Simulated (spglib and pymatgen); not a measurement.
Space group P6₃/mmc (No. 194); a = b = 6.1291 Å, c = 4.6538 Å, α = β = 90.00°, γ = 120.00°

```
atom  site  symmetry       x       y       z
----  ----  --------  ------  ------  ------
Pm      2d      -6m2  0.6667  0.3333  0.2500
Si      6h       mm2  0.1345  0.2689  0.2500
```

In the conventional cell, repeated periodically, the Pm atom at (0.6667, 0.3333, 0.2500) of the first cell is replaced by Sc; no atom relaxes.

What space group results, and how do the sites split?

Hexagonal, point group -6m2 (order 12, from 24), Pearson symbol hP8. (No energy is implied.) Sites in one of the equivalent settings:

Space group P-6m2 (No. 187); a = b = 6.129 Å, c = 4.654 Å, α = β = 90.00°, γ = 120.00°

```tsv
atom	site	symmetry	x	y	z
Sc	1e	-6m2	0.6667	0.3333	0.0000
Pm	1d	-6m2	0.3333	0.6667	0.5000
Si	3k	mm2	0.2689	0.1345	0.5000
Si	3j	mm2	0.1345	0.2689	0.0000
```

Coordinates from mp-865464 of the Materials Project (computed, not measured). By spglib and pymatgen, symprec 0.01 Å.
